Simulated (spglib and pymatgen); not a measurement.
## Ca2PN3 structure problem

Space group Cmce (No. 64); a = 5.1846 Å, b = 10.3204 Å, c = 11.2749 Å, α = β = γ = 90.00°

```csv
atom,site,symmetry,x,y,z
Ca,8f,m..,0.0000,0.3624,0.0740
Ca,8f,m..,0.0000,0.0526,0.1423
P,8f,m..,0.0000,0.2446,0.3344
N,8e,.2.,0.2500,0.2883,0.2500
N,8f,m..,0.0000,0.0894,0.3595
N,8f,m..,0.0000,0.3394,0.4489
```

Question: Which reflections appear in the electron diffraction pattern down [011]?

Answer: one of each Friedel pair, out to 0.70 1/Å (kinematic intensities, thin crystal, no double diffraction; above 0.5 % of the strongest):

```csv
hkl,g (1/Å),d (Å),I (%)
0 2 -2,0.263,3.806,1.4
200,0.386,2.592,100
1 3 -3,0.439,2.279,3.8
1 -3 3,0.439,2.279,3.8
2 2 -2,0.467,2.143,1.3
2 -2 2,0.467,2.143,1.3
2 4 -4,0.652,1.534,0.5
2 -4 4,0.652,1.534,0.5
1 5 -5,0.685,1.461,0.5
1 -5 5,0.685,1.461,0.5
3 3 -3,0.700,1.428,1.3
3 -3 3,0.700,1.428,1.3
```

The structure is the DFT-relaxed one (GGA, GGA+U or r2SCAN) of Materials Project entry mp-8977. Analysis: spglib and pymatgen, 0.01 Å.
